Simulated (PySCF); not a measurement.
Gas-phase reaction: SnH2 + C3H7 (n-propyl) + CH3 ⇌ Sn(CH3)4

Method: PySCF energies plus ideal-gas RRHO corrections (1 bar). † marks an energy on the PBE0/def2-TZVP geometry and frequencies; other levels use their own. Open shells (unrestricted): C3H7 (n-propyl) (multiplicity 2), CH3 (multiplicity 2); the rest are closed-shell singlets. Sn: scalar-relativistic def2 core potential, no spin-orbit coupling. SnH2: computed as isolated molecules; such fragments, hydroxides, amides, oligomers or adducts are transient or little studied in the gas.

PBE0/def2-SVP† gives ΔH°(298 K) = -456 kJ.

Problem. What do LDA/def2-TZVP†, PBE0/def2-TZVP, M06-2X/def2-TZVP† give?

Solution. LDA/def2-TZVP†: -567 kJ; PBE0/def2-TZVP: -473 kJ; M06-2X/def2-TZVP†: -510 kJ. For scale, ΔH°(298 K) is -456 kJ at this level, -499 kJ at ωB97M-V/def2-TZVP†, and runs from -567 to -283 kJ over the 16 levels computed.
